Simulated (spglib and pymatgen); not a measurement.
# Cs₃ZnBr₅ in I4/mcm

Space group I4/mcm (No. 140); a = b = 9.699 Å, c = 15.202 Å, α = β = γ = 90.00°

| atom | site | symmetry | x | y | z |
|---|---|---|---|---|---|
| Cs | 8h | m.2m | 0.3391 | 0.1609 | 0.0000 |
| Cs | 4a | 422 | 0.0000 | 0.0000 | 0.2500 |
| Zn | 4b | -42m | 0.0000 | 0.5000 | 0.2500 |
| Br | 4c | 4/m.. | 0.0000 | 0.0000 | 0.0000 |
| Br | 16l | ..m | 0.1414 | 0.3586 | 0.1560 |

Task: Expand the sites to the full conventional cell.

Result: 36 atoms, in fractional coordinates:

| atom | x | y | z |
|---|---|---|---|
| Cs | 0.1609 | 0.3391 | 0.5000 |
| Cs | 0.1609 | 0.6609 | 0.0000 |
| Cs | 0.3391 | 0.1609 | 0.0000 |
| Cs | 0.3391 | 0.8391 | 0.5000 |
| Cs | 0.6609 | 0.1609 | 0.5000 |
| Cs | 0.6609 | 0.8391 | 0.0000 |
| Cs | 0.8391 | 0.3391 | 0.0000 |
| Cs | 0.8391 | 0.6609 | 0.5000 |
| Cs | 0.0000 | 0.0000 | 0.2500 |
| Cs | 0.0000 | 0.0000 | 0.7500 |
| Cs | 0.5000 | 0.5000 | 0.2500 |
| Cs | 0.5000 | 0.5000 | 0.7500 |
| Zn | 0.0000 | 0.5000 | 0.2500 |
| Zn | 0.0000 | 0.5000 | 0.7500 |
| Zn | 0.5000 | 0.0000 | 0.2500 |
| Zn | 0.5000 | 0.0000 | 0.7500 |
| Br | 0.0000 | 0.0000 | 0.0000 |
| Br | 0.0000 | 0.0000 | 0.5000 |
| Br | 0.5000 | 0.5000 | 0.0000 |
| Br | 0.5000 | 0.5000 | 0.5000 |
| Br | 0.1414 | 0.3586 | 0.1560 |
| Br | 0.1414 | 0.3586 | 0.8440 |
| Br | 0.1414 | 0.6414 | 0.3440 |
| Br | 0.1414 | 0.6414 | 0.6560 |
| Br | 0.3586 | 0.1414 | 0.3440 |
| Br | 0.3586 | 0.1414 | 0.6560 |
| Br | 0.3586 | 0.8586 | 0.1560 |
| Br | 0.3586 | 0.8586 | 0.8440 |
| Br | 0.6414 | 0.1414 | 0.1560 |
| Br | 0.6414 | 0.1414 | 0.8440 |
| Br | 0.6414 | 0.8586 | 0.3440 |
| Br | 0.6414 | 0.8586 | 0.6560 |
| Br | 0.8586 | 0.3586 | 0.3440 |
| Br | 0.8586 | 0.3586 | 0.6560 |
| Br | 0.8586 | 0.6414 | 0.1560 |
| Br | 0.8586 | 0.6414 | 0.8440 |

Structure: Materials Project mp-1188115, relaxed with DFT. Worked out with spglib and pymatgen to 0.01 Å.
